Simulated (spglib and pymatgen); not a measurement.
Y₂CdGe₂: a form to analyse

A powder of Y$_{2}$CdGe$_{2}$ is tetragonal.

Simulated powder pattern, Cu Kα1, λ = 1.54056 Å (kinematic, ideal powder, no thermal factors, no anomalous dispersion; the 18 strongest lines at most, above 1 %, up to 2θ = 90°):

| 2θ (°) | I/Imax (%) |
|---|---|
| 27.39 | 8.5 |
| 32.49 | 63 |
| 34.68 | 16 |
| 34.78 | 100 |
| 38.92 | 47 |
| 43.17 | 25 |
| 44.65 | 9.9 |
| 44.74 | 11 |
| 51.50 | 8.7 |
| 56.30 | 10 |
| 56.52 | 7.7 |
| 57.81 | 10 |
| 59.51 | 26 |
| 63.85 | 6.7 |
| 69.20 | 17 |
| 69.40 | 7.0 |
| 73.23 | 6.6 |
| 73.74 | 11 |

Task: Index the lines and give the lattice centring and cell parameters.

Result: Centring P, a = 7.311 Å, b = 7.311 Å, c = 4.188 Å, α = 90.00°, β = 90.00°, γ = 90.00°. Lines: 27.39° (111), 32.49° (201), 34.68° (220), 34.78° (211), 38.92° (310), 43.17° (002), 44.65° (320), 44.74° (311), 51.50° (410), 56.30° (411), 56.52° (222), 57.81° (331), 59.51° (312), 63.85° (322), 69.20° (511), 69.40° (412), 73.23° (521), 73.74° (213). The structure behind the pattern has space group P4/mbm (No. 127); the lines alone need not fix it.

Coordinates from mp-1079785 of the Materials Project (computed, not measured). (spglib and pymatgen; tolerance 0.01 Å.)
